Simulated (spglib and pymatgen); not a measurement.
K2PtBr4 structure problem

A powder of K$_{2}$PtBr$_{4}$ is tetragonal.

Simulated powder pattern, Cu Kα, λ = 1.54184 Å (kinematic, ideal powder, no thermal factors, no anomalous dispersion; the 18 strongest lines at most, above 1 %, up to 2θ = 90°):

```csv
2θ (°),I/Imax (%)
11.95,100
16.93,11
20.34,59
23.66,43
26.58,50
26.92,16
31.69,18
33.98,18
34.25,58
40.16,39
41.37,18
43.87,23
44.09,14
49.02,20
49.22,19
53.78,16
54.75,29
66.19,16
```

Assign Miller indices and find the cell.

Centring P, a = b = 7.406 Å, c = 4.365 Å, α = β = γ = 90.00°. Lines: 11.95° (100), 16.93° (110), 20.34° (001), 23.66° (101), 26.58° (111), 26.92° (210), 31.69° (201), 33.98° (211), 34.25° (220), 40.16° (221), 41.37° (002), 43.87° (311), 44.09° (320), 49.02° (321), 49.22° (400), 53.78° (401), 54.75° (222), 66.19° (402). The structure behind the pattern has space group P4/mmm (No. 123); the lines alone need not fix it.

Coordinates from mp-27243 of the Materials Project (computed, not measured). By spglib and pymatgen, symprec 0.01 Å.
